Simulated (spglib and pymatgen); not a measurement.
# Ba2CoWO6: a form to analyse

An unreduced description of a crystal follows.

```
Ba2CoWO6
1.0
   -1.01070    -4.54398     6.67846
   -3.77582     0.13482     4.48187
   -5.79112    -0.04520    -0.90717
Ba Co O W
2 1 6 1
Direct
  0.66328   0.05600   0.95402
  0.16328   0.05600   0.95402
  0.41328   0.05600   0.45402
  0.67180   0.05600   0.45402
  0.68122   0.52012   0.45402
  0.14534   0.59188   0.45402
  0.15476   0.05600   0.45402
  0.67180   0.53896   0.97106
  0.15476   0.57304   0.93698
  0.91328   0.05600   0.45402
```

Q: Determine the space group and list the independent atoms.

A: Tetragonal, point group 4/mmm, Pearson symbol tI20; the primitive cell holds 10 atoms. Sites, in one of the equivalent choices of origin:

Space group I4/mmm (No. 139); a = 5.756 Å, b = 5.756 Å, c = 8.437 Å, α = 90.00°, β = 90.00°, γ = 90.00°

```
atom  site  symmetry       x       y       z
----  ----  --------  ------  ------  ------
Ba      4d      -4m2  0.0000  0.5000  0.2500
Co      2a     4/mmm  0.0000  0.0000  0.0000
W       2b     4/mmm  0.0000  0.0000  0.5000
O       8h      m.2m  0.2585  0.2585  0.0000
O       4e       4mm  0.0000  0.0000  0.2679
```

Structure: Materials Project mp-1274542, relaxed with DFT. Worked out with spglib and pymatgen to 0.01 Å.
